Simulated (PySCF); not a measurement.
SMILES O[SiH2]c1ccco1, GFN2-xTB optimised geometry.

```
13

O     -2.65    -1.13    -0.34
Si    -1.20    -1.77     0.01
C      0.10    -0.41     0.00
C      1.46    -0.41     0.00
C      1.88     0.94     0.00
C      0.73     1.68     0.00
O     -0.34     0.88     0.00
H     -2.88    -0.25    -0.07
H     -1.22    -2.38     1.34
H     -0.97    -2.74    -1.05
H      2.09    -1.28     0.00
H      2.88     1.32     0.00
H      0.56     2.74     0.00
```

Density from PBE0/def2-TZVP (PySCF) at that geometry.

Minimum of the electron density along straight lines between bonded atoms, close to the bond critical point (lines longer than 1.1 times the sum of covalent radii, or with two minima, are not listed):

| bond | length / Å | ρ at the minimum / e bohr⁻³ | ∇²ρ there / e bohr⁻⁵ | position (fraction from the first atom) |
|---|---|---|---|---|
| O1–Si2 | 1.622 | 0.144 | 0.94 | 0.59 |
| Si2–C3 | 1.878 | 0.119 | 0.23 | 0.39 |
| C3–C4 | 1.368 | 0.333 | -0.98 | 0.51 |
| C4–C5 | 1.413 | 0.300 | -0.83 | 0.50 |
| C5–C6 | 1.361 | 0.336 | -1.00 | 0.48 |
| C3–O7 | 1.359 | 0.282 | -0.18 | 0.33 |
| C6–O7 | 1.340 | 0.299 | -0.22 | 0.33 |
| O1–H8 | 0.954 | 0.361 | -2.51 | 0.81 |
| Si2–H9 | 1.467 | 0.126 | 0.18 | 0.49 |
| Si2–H10 | 1.457 | 0.129 | 0.19 | 0.49 |
| C4–H11 | 1.071 | 0.291 | -1.06 | 0.65 |
| C5–H12 | 1.071 | 0.290 | -1.06 | 0.65 |
| C6–H13 | 1.073 | 0.295 | -1.10 | 0.65 |
